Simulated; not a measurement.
# The stack of blue phosphorene under Ta2CCl2 MXene, shifted by two thirds of the diagonal between two gates

How do the bands of the stack of blue phosphorene under Ta2CCl2 MXene, shifted by two thirds of the diagonal follow a displacement field between two gates?

Method: plane-wave DFT, PBE-D3(BJ), built-in PAW.

### Step 1. Starting point

The cell holds 7 atoms: 2 P, 2 Cl, 2 Ta and 1 C. Cell: a = 3.253 Å, b = 3.253 Å, c = 51.819 Å, α = 90.0°, β = 90.0°, γ = 120.0°. Regions: layer 1: blue phosphorene, 2 atoms (2 P); layer 2: Ta2CCl2 MXene, 5 atoms (2 Cl, 2 Ta and 1 C). Vacuum lies along c.

### Step 2. Relaxation

The starting cell is a guess, so the in-plane lattice and the atoms are relaxed first, with the slab cut off from its images along the normal.

input.yaml

```yaml
crystal:
  lattice:
    - [3.25304, 0.0, 0.0]
    - [-1.62652, 2.8172152795, 0.0]
    - [0.0, 0.0, 51.8191262594]
  atoms:
    - { symbol: P, position: [0.6666666667, 0.3333333333, 0.3994664035] }
    - { symbol: P, position: [0.3333333333, 0.6666666667, 0.423395792] }
    - { symbol: Cl, position: [0.0, 0.0, 0.4841841577] }
    - { symbol: Ta, position: [0.3333333333, 0.6666666667, 0.5177941013] }
    - { symbol: C, position: [0.6666666667, 0.3333333333, 0.5423588771] }
    - { symbol: Ta, position: [0.0, 0.0, 0.5669236529] }
    - { symbol: Cl, position: [0.3333333333, 0.6666666667, 0.6005335965] }
  periodic: [true, true, false]
kpoints:
  mp_grid: { grid: [12, 12, 1] }
hamiltonian:
  xc: pbe
  dispersion: d3bj
scf:
  occupations: { method: fermi_dirac, width: 0.05 }
  convergence: { dr2_threshold: 1.0e-09 }
relax:
  f_tol: 0.004
  max_steps: 90
  cell: {}
output:
  write_potential: true
  write_density: true
  volumetric_format: npy
```

Launch:

```sh
> dft run input.yaml --threads 4 --pin off --max-ram 12288MiB --backend cpu --events-out ev --progress --plain --runs-dir out
```

Numbers of over 12 decimals in the logs are rounded to 6 here.

The log of the run:

```text
Warning: relax.cell: scf.convergence.dr2_threshold = 1e-9 eV is looser than the 1.67889575433e-10 eV advised for a relaxation that steers and ends on the stress (1e-10 eV for each atom of the cell: 7, times the square of relax.cell.stress_2d_tol = 0.05 N/m over 20.4 Å (the atoms' height at the walk's start and 5 Å past either face), 2.449e-2 GPa, over a crystal's default 0.05). What an SCF threshold leaves in a stress goes as its square root, and in the free energy as the threshold itself, and one threshold admits the most on a small cell: [figures from the program's tests cut] Set scf.convergence.dr2_threshold to 1.67889575433e-10 eV or tighter. [rest of the remark cut]
Engine: dft, aarch64-unknown-linux-gnu
Pseudopotentials: kind: paw
Pseudopotential: P, paw, valence charge 5, recommended cutoff 420 eV (normal), P.paw
Pseudopotential: Cl, paw, valence charge 7, recommended cutoff 420 eV (normal), Cl.paw
Pseudopotential: Ta, paw, valence charge 13, recommended cutoff 420 eV (normal), Ta.paw
Pseudopotential: C, paw, valence charge 4, recommended cutoff 420 eV (normal), C.paw
Functional definition: PBE
  parameter kappa = 0.804
  parameter beta = 0.066725
  exchange = pbe_x(kappa = kappa, mu = beta*pi^2/3)
  correlation = pbe_c(beta = beta)
Crystal: 7 atoms, lattice volume = 474.897 Å³
Basis set: ecut = 420 eV, 9437 PW (Γ), exchange–correlation on 48×48×720 points (8 copies of the dense FFT grid, shifted against one another)
Bands: 34, of which v1, the nominal top of the filled ones, is band 27 counted from 1 (26 counted from 0)
Symmetry: 6 space group operations
Space group: P3m1 (ITA 156), of the structure as read, at distance tolerance 7.8e-5 Å
k-points: 19 of 144 (time reversal used)
Non-local potential: P, projectors of the file, l = 0: 2, l = 1: 2, l = 2: 2
Non-local potential: Cl, projectors of the file, l = 0: 2, l = 1: 2, l = 2: 2
Non-local potential: Ta, projectors of the file, l = 0: 3, l = 1: 2, l = 2: 2, l = 3: 1
Non-local potential: C, projectors of the file, l = 0: 2, l = 1: 2, l = 2: 1
PAW form: soft (Blöchl's): semilocal exchange-correlation on the pseudo side does not see the compensation charge
PAW one-centre angular grid: P, 110 points (default); XC on 64 Gauss nodes
PAW one-centre angular grid: Cl, 110 points (default); XC on 64 Gauss nodes
PAW one-centre angular grid: Ta, 590 points (default); XC on 64 Gauss nodes
PAW one-centre angular grid: C, 110 points (default); XC on 64 Gauss nodes
Initial density: superposition of atomic densities (neutral atoms: chi_scale 0, normalization atom), corrected by the library's trained network
Initial wavefunctions: pseudopotential atomic-orbital guess
Functional: x = pbe(κ = 0.804, μ = 0.219515), c = pbe(β = 0.066725)
SCF iter   1: F=—  HF=-23791.673740 eV  |F-HF|=—  |Δ(HF+E_count)|=         —  Δρ=3.99e-3  dr2=9.00e-1  ethr=1.77e-3  ⟨swp⟩=14.3  Hψ=5140  notcnv=0  defer=2
preconditioner: auto → LDOS  [metal: Δε(μ)=0.033 eV  Ē_g=8.901 eV  σ=0.050 eV  W_gap=0.16  n_scr=30 (ndim 8)  ℏωp=10.5 eV  f_vac=0.725  D(μ)=2.71/eV (n_scr^D=16)  β→1.0]
SCF iter   2: F=—  HF=-23791.856049 eV  |F-HF|=—  |Δ(HF+E_count)|=   1.82e-1  Δρ=6.70e-3  dr2=1.54e1  ethr=1.67e-3  ⟨swp⟩=4.2  Hψ=1241  notcnv=0  defer=9  recentre
SCF iter   3: F=—  HF=-23791.621973 eV  |F-HF|=—  |Δ(HF+E_count)|=   2.34e-1  Δρ=2.52e-3  dr2=3.98e-1  ethr=1.67e-3  ⟨swp⟩=3.9  Hψ=1193  notcnv=0  defer=1
SCF iter   4: F=—  HF=-23791.595850 eV  |F-HF|=—  |Δ(HF+E_count)|=   2.61e-2  Δρ=1.52e-3  dr2=2.84e-1  ethr=7.38e-4  ⟨swp⟩=3.1  Hψ=965  notcnv=0  defer=4
SCF iter   5: F=—  HF=-23791.581921 eV  |F-HF|=—  |Δ(HF+E_count)|=   1.39e-2  Δρ=8.71e-4  dr2=1.52e-1  ethr=5.25e-4  ⟨swp⟩=2.9  Hψ=939  notcnv=0  defer=6
SCF iter   6: F=—  HF=-23791.575820 eV  |F-HF|=—  |Δ(HF+E_count)|=   6.10e-3  Δρ=5.60e-4  dr2=6.97e-2  ethr=2.82e-4  ⟨swp⟩=2.9  Hψ=887  notcnv=0  defer=6
SCF iter   7: F=—  HF=-23791.573672 eV  |F-HF|=—  |Δ(HF+E_count)|=   2.15e-3  Δρ=2.60e-4  dr2=4.62e-3  ethr=1.29e-4  ⟨swp⟩=2.2  Hψ=813  notcnv=0  defer=5
SCF iter   8: F=—  HF=-23791.573791 eV  |F-HF|=—  |Δ(HF+E_count)|=   1.20e-4  Δρ=1.41e-4  dr2=9.62e-4  ethr=8.55e-6  ⟨swp⟩=3.1  Hψ=1063  notcnv=0  defer=5
SCF iter   9: F=—  HF=-23791.573733 eV  |F-HF|=—  |Δ(HF+E_count)|=   5.84e-5  Δρ=4.81e-5  dr2=1.50e-4  ethr=1.78e-6  ⟨swp⟩=2.9  Hψ=1022  notcnv=0  defer=5
SCF iter  10: F=—  HF=-23791.573739 eV  |F-HF|=—  |Δ(HF+E_count)|=   5.89e-6  Δρ=3.36e-5  dr2=1.33e-4  ethr=2.78e-7  ⟨swp⟩=3.0  Hψ=1187  notcnv=0  defer=5
SCF iter  11: F=—  HF=-23791.573740 eV  |F-HF|=—  |Δ(HF+E_count)|=   1.50e-6  Δρ=2.31e-5  dr2=8.65e-5  ethr=2.47e-7  ⟨swp⟩=1.4  Hψ=692  notcnv=0  defer=5
SCF iter  12: F=—  HF=-23791.573743 eV  |F-HF|=—  |Δ(HF+E_count)|=   2.46e-6  Δρ=8.49e-6  dr2=1.13e-5  ethr=1.60e-7  ⟨swp⟩=1.5  Hψ=772  notcnv=0  defer=5
SCF iter  13: F=—  HF=-23791.573740 eV  |F-HF|=—  |Δ(HF+E_count)|=   2.30e-6  Δρ=2.98e-6  dr2=4.51e-7  ethr=2.10e-8  ⟨swp⟩=2.2  Hψ=905  notcnv=0  defer=5
SCF iter  14: F=—  HF=-23791.573602 eV  |F-HF|=—  |Δ(HF+E_count)|=   1.38e-4  Δρ=1.60e-6  dr2=1.40e-7  ethr=8.34e-10  ⟨swp⟩=2.8  Hψ=1206  notcnv=0  defer=5
SCF iter  15: F=—  HF=-23791.573602 eV  |F-HF|=—  |Δ(HF+E_count)|=  8.22e-10  Δρ=4.36e-7  dr2=2.04e-9  ethr=2.60e-10  ⟨swp⟩=2.6  Hψ=1107  notcnv=0  defer=5
SCF iter  16: F=—  HF=-23791.573602 eV  |F-HF|=—  |Δ(HF+E_count)|=   1.70e-9  Δρ=3.54e-7  dr2=1.71e-9  ethr=1.85e-12  ⟨swp⟩=14.3  Hψ=6290  notcnv=0
SCF iter  17: F=—  HF=-23791.573602 eV  |F-HF|=—  |Δ(HF+E_count)|=   1.07e-9  Δρ=3.61e-7  dr2=1.78e-9  ethr=3.16e-12  ⟨swp⟩=2.1  Hψ=1036  notcnv=0  defer=5
SCF iter  18: F=-23791.573602 eV  HF=-23791.573602 eV  |F-HF|=3.86e-10  |Δ(HF+E_count)|=  7.28e-12  Δρ=1.56e-7  dr2=3.53e-10  ethr=1.85e-12  ⟨swp⟩=10.9  Hψ=5660  notcnv=0
SCF 1 converged in 18 iterations: F = -23791.573602 eV  dr2 = 3.53e-10
  greatest PAW one-centre occupation: 0.999 electrons in one spin orbital (limit 2), on the Ta atom at site 5 (counted from 0), in its partial waves of l = 0
relax step   1: F+E_penalty+E_count = -23791.57360208 eV  Δ(F+E_penalty+E_count) = +0.000e0 eV  max|allowed force component| = 4.288e0 eV/Å  Δτ_max = 0.0000 Å  P = -5.568 N/m  Ω = 474.897 Å³  fix = [c, alpha, beta]  reactions: c +0.000 N/m  (18 SCF iters, accepted)
Crystal: 7 atoms, lattice volume = 472.193 Å³
Basis set: ecut = 420 eV, 9413 PW (Γ), exchange–correlation on 48×48×720 points (8 copies of the dense FFT grid, shifted against one another)
Initial density: handed on by an earlier stage of this run
Initial wavefunctions: those handed on with the density
[...]
SCF iter  11: F=-23792.461048 eV  HF=-23792.461048 eV  |F-HF|=2.07e-9  |Δ(HF+E_count)|=   2.05e-9  Δρ=1.93e-7  dr2=1.99e-10  ethr=1.85e-12  ⟨swp⟩=13.8  Hψ=5996  notcnv=0
SCF 3 converged in 11 iterations: F = -23792.461048 eV  dr2 = 1.99e-10
relax step   3: F+E_penalty+E_count = -23792.46104752 eV  Δ(F+E_penalty+E_count) = -6.286e-2 eV  max|allowed force component| = 2.911e-1 eV/Å  Δτ_max = 0.1141 Å  P = -0.626 N/m  Ω = 485.278 Å³  energy of the carried Pulay correction = -1.122e-3 eV  fix = [c, alpha, beta]  reactions: c -0.000 N/m  (11 SCF iters, accepted)
[...]
relax step   4: F+E_penalty+E_count = -23792.46638485 eV  Δ(F+E_penalty+E_count) = -5.337e-3 eV  max|allowed force component| = 1.719e-1 eV/Å  Δτ_max = 0.1481 Å  P = -0.187 N/m  Ω = 481.901 Å³  energy of the carried Pulay correction = -7.598e-4 eV  fix = [c, alpha, beta]  reactions: c -0.000 N/m  (10 SCF iters, accepted)
[...]
relax step   5: F+E_penalty+E_count = -23792.46753324 eV  Δ(F+E_penalty+E_count) = -1.148e-3 eV  max|allowed force component| = 1.151e-1 eV/Å  Δτ_max = 0.0183 Å  P = -0.172 N/m  Ω = 482.010 Å³  energy of the carried Pulay correction = -7.716e-4 eV  fix = [c, alpha, beta]  reactions: c -0.000 N/m  (9 SCF iters, accepted)
[...]
relax step   6: F+E_penalty+E_count = -23792.46879339 eV  Δ(F+E_penalty+E_count) = -1.260e-3 eV  max|allowed force component| = 2.200e-2 eV/Å  Δτ_max = 0.0458 Å  P = -0.105 N/m  Ω = 482.122 Å³  energy of the carried Pulay correction = -7.837e-4 eV  fix = [c, alpha, beta]  reactions: c -0.000 N/m  (10 SCF iters, accepted)
[...]
relax step   7: F+E_penalty+E_count = -23792.46883292 eV  Δ(F+E_penalty+E_count) = -3.953e-5 eV  max|allowed force component| = 6.545e-3 eV/Å  Δτ_max = 0.0036 Å  P = -0.023 N/m  Ω = 482.034 Å³  energy of the carried Pulay correction = -7.742e-4 eV  fix = [c, alpha, beta]  reactions: c -0.000 N/m  (8 SCF iters, accepted)
[...]
relax step   8: F+E_penalty+E_count = -23792.46884253 eV  Δ(F+E_penalty+E_count) = -9.603e-6 eV  max|allowed force component| = 3.495e-4 eV/Å  Δτ_max = 0.0008 Å  P = -0.002 N/m  Ω = 481.970 Å³  energy of the carried Pulay correction = -7.673e-4 eV  fix = [c, alpha, beta]  reactions: c -0.000 N/m  (6 SCF iters, accepted)
Initial wavefunctions: pseudopotential atomic-orbital guess (no wavefunctions were taken with the density)
iter 1 solved again at ethr=1.13e-7 eV; its pass at ethr=3.10e-3 eV (dr2=6.09e-5 eV) is discarded
SCF iter   1: F=—  HF=-23792.468601 eV  |F-HF|=—  |Δ(HF+E_count)|=         —  Δρ=5.24e-5  dr2=4.89e-7  ethr=1.13e-7  ⟨swp⟩=7.1  Hψ=8553  notcnv=0
SCF iter   2: F=—  HF=-23792.469750 eV  |F-HF|=—  |Δ(HF+E_count)|=   1.15e-3  Δρ=4.98e-6  dr2=1.64e-7  ethr=9.05e-10  ⟨swp⟩=4.9  Hψ=1990  notcnv=0
SCF iter   3: F=—  HF=-23792.469746 eV  |F-HF|=—  |Δ(HF+E_count)|=   4.15e-6  Δρ=3.69e-6  dr2=9.95e-8  ethr=3.04e-10  ⟨swp⟩=3.5  Hψ=1366  notcnv=0
SCF iter   4: F=—  HF=-23792.469749 eV  |F-HF|=—  |Δ(HF+E_count)|=   3.35e-6  Δρ=1.42e-6  dr2=1.39e-8  ethr=1.84e-10  ⟨swp⟩=2.3  Hψ=986  notcnv=0
SCF iter   5: F=—  HF=-23792.469750 eV  |F-HF|=—  |Δ(HF+E_count)|=   6.73e-7  Δρ=3.91e-7  dr2=1.45e-9  ethr=2.57e-11  ⟨swp⟩=3.1  Hψ=1232  notcnv=0
SCF iter   6: F=-23792.469750 eV  HF=-23792.469750 eV  |F-HF|=8.81e-9  |Δ(HF+E_count)|=   9.85e-8  Δρ=1.05e-7  dr2=7.64e-11  ethr=1.85e-12  ⟨swp⟩=19.6  Hψ=6493  notcnv=0
SCF 9 converged in 6 iterations: F = -23792.469750 eV  dr2 = 7.64e-11
relax step   9: F+E_penalty+E_count = -23792.46975024 eV  Δ(F+E_penalty+E_count) = -9.077e-4 eV  max|allowed force component| = 4.243e-4 eV/Å  Δτ_max = 0.0000 Å  P = +0.020 N/m  Ω = 481.970 Å³  fix = [c, alpha, beta]  reactions: c +0.000 N/m  stress off target by 2.00e-2 N/m on what of the cell is left free  SCF on the basis re-selected at this cell (its energy is not comparable with the rows above)  (6 SCF iters)
basis re-selected at this cell: Δ(F+E_penalty+E_count) = -9.077e-4 eV, ΔP = +0.022 N/m vs the last step (what re-selecting the basis moved, of the pressure what is left beyond the Pulay correction that the steps carried, after the strain that the cell walked since its last selection, with what the two solves' SCF thresholds leave and, on support functions, any second-order correction that the steps lacked; it is no m [...]
WARN: The input density's exchange-correlation potential varies sharply where the density is thin. Do not read a vacuum level from v_tot or v_xc, or from such a field of the output density. On a cell that repeats whose density bears no net charge and no dipole along the vacuum's axis use v_es (v_loc + v_h of the components); under efield.dipole_correction with no amplitude use v_es + v_field, which holds any external [...]
SCF converged after 6 iterations
Free energy (F): -23792.469750 eV
Harris-Foulkes:  -23792.469750 eV  (|F-HF|=8.81e-9)
Internal energy: -23792.459804 eV  (E = F + TS)
E sigma→0 (E₀):  -23792.464777 eV
Entropy (-TS):   -0.009946 eV (-1.421 meV/atom)
Fermi energy:    -4.015890 eV
--- Per-component energies (eV) ---
  E_band       = -1202.648021
  E_kinetic    = 1289.374198
  E_local      = -270339.658501  (includes V_loc(G=0)·N_el)
  E_nonlocal   = 181.742982
  E_hartree    = 134372.180682
  E_xc         = -824.104193
  E_vxc        = -835.892162  (∫ρ·V_xc dr)
  E_paw        = -19350.407018  (= ΣΔE_a)
  E_vpaw       = -242.577090  (= ΣTr[D̂ρ^β])
  E_aug_tail   = 0.000465  (compensation charges beyond the density's cutoff)
  E_ewald      = 130880.631333
  E_disp       = -2.219752  (pairwise vdW)
  E_smearing   = -0.009946  (= −TS)
  E_closure    = -0.000000  (closes the sum)
  Σ components = -23792.469750   (vs F -23792.469750, Δ=0.00e0)
--- Forces (eV/Å), atoms counted from 1 ---
  atom   1  P      0.00000000    -0.00000000     0.00024439
  atom   2  P      0.00000000     0.00000000    -0.00040305
  atom   3  Cl     0.00000000    -0.00000000     0.00042427
  atom   4  Ta     0.00000000     0.00000000     0.00004203
  atom   5  C      0.00000000     0.00000000    -0.00029663
  atom   6  Ta     0.00000000    -0.00000000     0.00007867
  atom   7  Cl     0.00000000     0.00000000    -0.00008993
  max |Σ_I F_I| component: 2.51e-7 eV/Å
--- 2D stress c σ (N/m, compression-positive) ---
        0.019999      -0.000000      -0.000000
        0.000000       0.019999      -0.000000
       -0.000000      -0.000000       0.000000
  P = ½ c Tr σ = 0.0200 N/m
--- Band table (eV; the first three rows and the last of 19) ---
  k-point 0: bands = [... 23 lower, -5.9466, -5.9466, -5.8165, -5.8165, -4.5059, -2.8881, -2.8881, -2.7989, ... 3 higher]
  k-point 1: bands = [... 23 lower, -6.1947, -6.0139, -5.9525, -5.6272, -4.4700, -3.1718, -2.8677, -2.3603, ... 3 higher]
  k-point 2: bands = [... 23 lower, -6.7309, -6.4443, -5.8824, -5.1590, -4.3864, -3.3538, -2.8779, -2.7730, ... 3 higher]
  k-point 18: bands = [... 23 lower, -7.5628, -7.5271, -5.0456, -4.7222, -4.7081, -3.5998, -2.3242, -1.8662, ... 3 higher]
  the weakly bound empty levels are not read free of the cell's end (no_gap_told)
--- Relaxed structure (8 steps of the walk, 8 accepted, 1 SCFs on fresh bases) ---
  F+E_penalty+E_count = -23792.46975024 eV   max|allowed force component| = 4.243e-4 eV/Å   (the final SCF, on the basis selected at the relaxed cell)
  cell:  # Å, volume = 481.9697 Å³
    - [3.277174, 0, 0]
    - [-1.638587, 2.838116, 0]
    - [0, 0, 51.8191262594]
  atoms:
    - { symbol: P, position: [0.666667, 0.333333, 0.401081] }
    - { symbol: P, position: [0.333333, 0.666667, 0.424896] }
    - { symbol: Cl, position: [-3.700743415363336e-17, -1.850371707762447e-17, 0.486149] }
    - { symbol: Ta, position: [0.333333, 0.666667, 0.520873] }
    - { symbol: C, position: [0.666667, 0.333333, 0.541715] }
    - { symbol: Ta, position: [-3.700743415363336e-17, -1.8503717077624468e-17, 0.562436] }
    - { symbol: Cl, position: [0.333333, 0.666667, 0.597507] }
```

The job ended after 95 s (4 threads of Arm Neoverse V2, shared host; peak memory 0.93 GiB; 6.2 min of CPU time).

Step by step:

| step | energy less that of the first step (eV) | largest force component (eV/Å) | volume (Å³) |
| --- | --- | --- | --- |
| 1 | 0.0000 | 4.2877 | 474.90 |
| 2 | -0.8246 | 0.9024 | 472.19 |
| 3 | -0.8874 | 0.2911 | 485.28 |
| 4 | -0.8928 | 0.1719 | 481.90 |
| 5 | -0.8939 | 0.1151 | 482.01 |
| 6 | -0.8952 | 0.0220 | 482.12 |
| 7 | -0.8952 | 0.0065 | 482.03 |
| 8 | -0.8952 | 0.0003 | 481.97 |
| 9* | -0.8961 | 0.0004 | 481.97 |

Relaxation steps marked * repeat the geometry before them on a plane-wave basis chosen anew for their cell, so energy and pressure can jump there.

Forces are held to the 6 operations that the run works with; a distortion that breaks them can't arise in this run.

| cell as run | before | after | change |
| --- | --- | --- | --- |
| a (Å) | 3.253 | 3.277 | +0.7 % |
| b (Å) | 3.253 | 3.277 | +0.7 % |

The atoms that moved most (Å, along periodic axes as changes of fractional coordinates times the final cell, across vacuum about the mean position):

```
atom     dx     dy      dz  length
 Ta6  0.000  0.000  -0.233   0.233
 Ta4  0.000  0.000   0.160   0.160
 Cl7  0.000  0.000  -0.157   0.157
 Cl3  0.000  0.000   0.102   0.102
  P1  0.000  0.000   0.084   0.084
  P2  0.000  0.000   0.078   0.078
  C5  0.000  0.000  -0.033   0.033
```

Numbers from this step:

| Property | Result |
| --- | --- |
| energy at zero smearing | -23792.4648 eV |

The lattice constant a goes from 3.253 to 3.277 Å.

(Part 1 of 3 ends here.)

[Logs are printed without paths, hosts, clocks, repeated set-up lines and the standing remarks that a program may print on its own settings, such as how far it seeks lower states.]

[Hosts, paths, dates, database ids (printed as entryN), source tags and the programs' standing remarks are cut or masked in the printed files.]

[Maps of the electrostatic potential energy from the program leave out the sawtooth potential of an applied field or a dipole correction, so their vacuum need not be flat; planar profiles and work functions include it.]
